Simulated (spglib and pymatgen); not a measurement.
**ZrGa3: one structure**

This cell was written in a non-standard basis with a shifted origin.

```
CELL_PARAMETERS angstrom
      2.64891    -1.83473    -2.28509
      1.05881    -2.27297     3.05239
     -9.49245    -4.27080     2.66859
ATOMIC_POSITIONS crystal
  Ga 0.27967 0.43721 0.56499
  Ga 0.52967 0.68721 0.06499
  Ga 0.77967 0.93721 0.56499
  Ga 0.02967 0.18721 0.06499
  Ga 0.90800 0.06110 0.31721
  Ga 0.65134 0.81332 0.81277
  Zr 0.13502 0.31876 0.80189
  Zr 0.42432 0.55566 0.32809
```

**Question.** Determine the space group and list the independent atoms.

**Answer.** Tetragonal, point group 4/mmm, Pearson symbol tI16; the primitive cell holds 8 atoms. Sites, in one of the equivalent choices of origin:

Space group I4/mmm (No. 139); a = b = 3.950 Å, c = 17.488 Å, α = β = γ = 90.00°

```csv
atom,site,symmetry,x,y,z
Zr,4e,4mm,0.0000,0.0000,0.1185
Ga,4c,mmm.,0.0000,0.5000,0.0000
Ga,4d,-4m2,0.0000,0.5000,0.2500
Ga,4e,4mm,0.0000,0.0000,0.3761
```

Coordinates from mp-1080001 of the Materials Project (computed, not measured). Analysis: spglib and pymatgen, 0.01 Å.
